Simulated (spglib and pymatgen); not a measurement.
Film: DyNiAs, P6₃/mmc (No. 194), a = b = 4.0310 Å, c = 15.3188 Å, α = β = 90.00°, γ = 120.00°.

Substrate: MgO, Fm-3m (No. 225), a = b = c = 4.1940 Å, α = β = γ = 90.00°; face (001).

### Question
How well do low-index faces of DyNiAs match MgO (001)? Give a small common cell within about 3 % in length and 1 % in angle.

### Answer
Several could match; the one computed here: lattice matching after Zur and McGill, cells up to 250 Å², about 3 % in length and 1 % in angle, strain as put on the film; geometry alone, chemistry at the interface ignored.

```csv
film face,film meshes,substrate meshes,area (Å²),side 1 (Å),side 2 (Å),angle (°),strain 1 (%),strain 2 (%)
(001),11,18,158.3,10.69,14.83,86.8,+0.3,+2.0
(100),none,–,–,–,–,–,–,–
(110),none,–,–,–,–,–,–,–
(101),3,22,193.5,12.23,15.97,82.2,+1.1,+0.8
```

MgO: Structure: Materials Project mp-1265, relaxed with DFT.

Coordinates from mp-1212806 of the Materials Project (computed, not measured). By spglib and pymatgen, symprec 0.01 Å.
